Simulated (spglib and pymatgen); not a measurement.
Space group R-3c, hexagonal axes (No. 167); a = 5.985 Å, b = 5.985 Å, c = 15.785 Å, α = 90.00°, β = 90.00°, γ = 120.00°

```json
[
 {"atom": "Rh", "site": "12c", "symmetry": "3.", "x": "0.0000", "y": "0.0000", "z": "0.1499"},
 {"atom": "S", "site": "18e", "symmetry": ".2", "x": "0.2998", "y": "0.2998", "z": "0.2500"}
]
```

Task: Describe the stacking of atomic layers parallel to (100) and the surface mesh of an ideal cut.

Result: Surface mesh 5.985 Å × 15.785 Å, angle 90.0°, area 94.47 Å². The stacking repeats (up to a lateral shift) every 1.728 Å. Layers (atoms within 0.1 Å grouped), per mesh:

```tsv
layer	height (Å)	atoms	gap to next (Å)
1	0.00	S2	0.17
2	0.17	S2 Rh4	0.17
3	0.35	S2	1.38
```

Structure: Materials Project mp-974381, relaxed with DFT. (spglib and pymatgen; tolerance 0.01 Å.)
